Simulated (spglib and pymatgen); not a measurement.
Space group Fd-3m, origin choice 1 (No. 227); a = 7.349 Å, b = 7.349 Å, c = 7.349 Å, α = 90.00°, β = 90.00°, γ = 90.00°

| atom | site | symmetry | x | y | z |
|---|---|---|---|---|---|
| Y | 8a | -43m | 0.0000 | 0.0000 | 0.0000 |
| Fe | 16d | .-3m | 0.6250 | 0.6250 | 0.6250 |

Problem. Decompose the zone-centre vibrations into irreducible representations and say which are IR or Raman active.

Solution. Point group m-3m, 6 atoms in the primitive cell, 18 modes. Γ = T2g + A2u + Eu + 3T1u + T2u. Acoustic: T1u. IR active: 2T1u. Raman active: T2g. Silent: A2u + Eu + T2u. (Labels as in phonopy's character tables, standard setting.)

Coordinates from mp-1570 of the Materials Project (computed, not measured). Analysis: spglib and pymatgen, 0.01 Å.
